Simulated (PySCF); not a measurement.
C2H8AlNO2 (SMILES CC[O][Al]([NH2])[OH]), singlet, geometry from GFN2-xTB (such geometries of metal compounds can be far from the true shape), atoms displaced at random by about 0.08 Å a coordinate. Base run: TPSS/STO-3G, gradient in PySCF.

Input for PySCF:
```python
from pyscf import gto, scf, dft

mol = gto.M(
    atom='''
Al    0.21068688    0.72423155    0.50544715
O     1.14594537    1.32742035    1.74680930
H     1.93506422    1.41807138    2.43626957
O     0.52390354   -0.75652036    0.02329641
C     0.27166967   -1.78377199   -0.79811145
C    -1.05974532   -1.75843881   -1.62960796
H     1.12612459   -2.25089586   -1.39184409
H     0.07638622   -2.89888101    0.01122922
H    -0.79366095   -0.95304026   -2.36648545
H    -1.10754403   -2.61692728   -2.16915960
H    -1.92502886   -1.48706255   -0.98750532
N    -1.14478824    1.71361825   -0.15525735
H    -1.16133785    2.57747187    0.43955169
H    -1.91552806    1.48912805   -0.71873061
''',
    basis='sto-3g',
    verbose=4,
)

mf = dft.RKS(mol)
mf.xc = 'tpss'
mf.kernel()
g = mf.nuc_grad_method()
grad = g.kernel()
```

The coordinate followed is y of atom 3.

Variants of this job, named by their change:

```
change                                                  dE/dx (Eh/bohr)  net force (Eh/bohr)
------------------------------------------------------  ---------------  -------------------
base                                                           0.018756             0.000216
finite difference step (bohr) = 0.2; conv_tol = 1e-11          0.019005                    -
density fitting = on; auxbasis_response = off                  0.018752             0.001770
finite difference step (bohr) = 1e-5; conv_tol = 1e-11         0.018750                    -
conv_tol = 1e-4                                                0.018768             0.000216
finite difference step (bohr) = 1e-4; conv_tol = 1e-11         0.018750                    -
grids.level = 1; grid_response = on                            0.018533             0.000000
grids.level = 5; grid_response = on                            0.018756             0.000000
finite difference step (bohr) = 0.05; conv_tol = 1e-11         0.018767                    -
grids.level = 5; grid_response = off                           0.018755             0.000051
grids.level = 1; grid_response = off                           0.018768             0.000508
density fitting = on                                           0.018756             0.000216
```

The net force is zero for an exact gradient.
